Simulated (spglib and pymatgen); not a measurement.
Total pair distribution g(r) of the ideal crystal, all pairs weighted alike, broadened by a Gaussian of σ = 0.08 Å:

```
r (Å) | g(r)
      1.3 |  0.00
      1.4 |  0.01
      1.5 | ## 0.20
      1.6 | ###### 0.73
      1.7 | ##### 0.58
      1.8 | #### 0.44
      1.9 | ########### 1.26
      2.0 | ################ 1.81
      2.1 | ######### 0.98
      2.2 | ##### 0.51
      2.3 | ## 0.23
      2.4 | # 0.13
      2.5 | ## 0.24
      2.6 | ######## 0.94
      2.7 | ######################## 2.78
      2.8 | ############################## 3.41
      2.9 | ################### 2.15
      3.0 | ########## 1.18
      3.1 | ##### 0.56
      3.2 | ### 0.37
      3.3 | ###### 0.68
      3.4 | #### 0.51
      3.5 | ## 0.19
      3.6 | # 0.14
      3.7 | ##### 0.54
      3.8 | ########### 1.23
      3.9 | ############## 1.55
      4.0 | ############ 1.31
      4.1 | ######## 0.86
      4.2 | ####### 0.76
      4.3 | ######## 0.96
      4.4 | ############ 1.31
      4.5 | ########## 1.17
      4.6 | ########## 1.14
      4.7 | ########## 1.11
      4.8 | ######### 1.01
      4.9 | ######## 0.94
      5.0 | ######## 0.88
      5.1 | ######## 0.85
      5.2 | ######### 1.08
      5.3 | ########## 1.16
      5.4 | ########### 1.24
      5.5 | ########### 1.25
      5.6 | ########## 1.11
      5.7 | ########## 1.14
      5.8 | ########## 1.16
      5.9 | ####### 0.81
      6.0 | ###### 0.68
```

Question: Which structure gives this pair distribution?
(A) KVOF3, C2/m (No. 12), a = 13.8765 Å, b = 7.6998 Å, c = 7.3628 Å, α = γ = 90.00°, β = 104.78°
(B) KV2CrO7, P2/c (No. 13), a = 8.3694 Å, b = 4.9341 Å, c = 6.9786 Å, α = γ = 90.00°, β = 101.72°
(C) K2V2CoO7, P-42₁m (No. 113), a = b = 8.5861 Å, c = 5.7129 Å, α = β = γ = 90.00°
(D) KNaV2O6, C2/c (No. 15), a = 10.8380 Å, b = 10.2909 Å, c = 5.9330 Å, α = γ = 90.00°, β = 104.85°

Answer: A, KVOF3, C2/m (No. 12), a = 13.8765 Å, b = 7.6998 Å, c = 7.3628 Å, α = γ = 90.00°, β = 104.78°

Other candidates: KV2CrO7, DFT-relaxed, Materials Project mp-557215; KNaV2O6, DFT-relaxed, Materials Project mp-19432; K2V2CoO7, DFT-relaxed, Materials Project mp-1190373.

Coordinates from mp-1192089 of the Materials Project (computed, not measured). Analysis: spglib and pymatgen, 0.01 Å.
